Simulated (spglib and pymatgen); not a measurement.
Hf$_{6}$Al$_{2}$Pt: a form to analyse

```cif
data_Al2Hf6Pt
_chemical_formula_sum 'Hf6 Al2 Pt1'
_space_group_name_H-M_alt 'P-62m'
_space_group_IT_number 189
_space_group_name_Hall 'P -6 -2'
_cell_length_a 7.90340
_cell_length_b 7.90340
_cell_length_c 3.33366
_cell_angle_alpha 90.000
_cell_angle_beta 90.000
_cell_angle_gamma 120.000
loop_
_atom_site_label
_atom_site_type_symbol
_atom_site_symmetry_multiplicity
_atom_site_Wyckoff_symbol
_atom_site_fract_x
_atom_site_fract_y
_atom_site_fract_z
_atom_site_occupancy
Hf1 Hf 3 g 0.26695 0.26695 0.50000 1
Hf2 Hf 3 f 0.00000 0.39888 0.00000 1
Al1 Al 2 d 0.33333 0.66667 0.50000 1
Pt1 Pt 1 a 0.00000 0.00000 0.00000 1
```

Task: Compute the powder pattern for Ag Kα radiation (λ = 0.560885 Å).

Result: Simulated powder pattern, Ag Kα, λ = 0.560885 Å (kinematic, ideal powder, no thermal factors, no anomalous dispersion; the 30 strongest lines at most, above 1 %, up to 2θ = 30°):

| 2θ (°) | d (Å) | I/Imax (%) | hkl |
|---|---|---|---|
| 4.70 | 6.845 | 30 | (1 0 -1 0) |
| 8.14 | 3.952 | 8.7 | (1 1 -2 0) |
| 9.40 | 3.422 | 13 | (2 0 -2 0) |
| 12.45 | 2.587 | 50 | (2 1 -3 0) |
| 12.64 | 2.548 | 100 | (1 1 -2 1) |
| 13.49 | 2.388 | 63 | (2 0 -2 1) |
| 14.12 | 2.282 | 43 | (3 0 -3 0) |
| 15.77 | 2.044 | 21 | (2 1 -3 1) |
| 16.99 | 1.898 | 16 | (3 1 -4 0) |
| 18.87 | 1.711 | 8.8 | (4 0 -4 0) |
| 18.99 | 1.700 | 13 | (2 2 -4 1) |
| 19.37 | 1.667 | 15 | (0002) |
| 19.58 | 1.650 | 15 | (3 1 -4 1) |
| 20.58 | 1.570 | 8.8 | (3 2 -5 0) |
| 21.23 | 1.522 | 6.6 | (4 0 -4 1) |
| 21.57 | 1.499 | 3.1 | (2 0 -2 2) |
| 22.77 | 1.421 | 43 | (3 2 -5 1) |
| 23.09 | 1.401 | 19 | (2 1 -3 2) |
| 23.64 | 1.369 | 7.3 | (5 0 -5 0) |
| 24.05 | 1.346 | 20 | (3 0 -3 2) |
| 24.59 | 1.317 | 3.3 | (3 3 -6 0) |
| 25.04 | 1.293 | 8.1 | (4 2 -6 0) |
| 25.59 | 1.266 | 13 | (5 0 -5 1) |
| 25.88 | 1.253 | 9.7 | (3 1 -4 2) |
| 26.37 | 1.229 | 5.1 | (5 1 -6 0) |
| 26.90 | 1.206 | 3.1 | (4 2 -6 1) |
| 27.17 | 1.194 | 6.0 | (4 0 -4 2) |
| 28.14 | 1.153 | 11 | (5 1 -6 1) |
| 28.41 | 1.143 | 6.6 | (3 2 -5 2) |
| 28.86 | 1.125 | 4.2 | (4 3 -7 0) |

Coordinates from mp-1079155 of the Materials Project (computed, not measured). By spglib and pymatgen, symprec 0.01 Å.
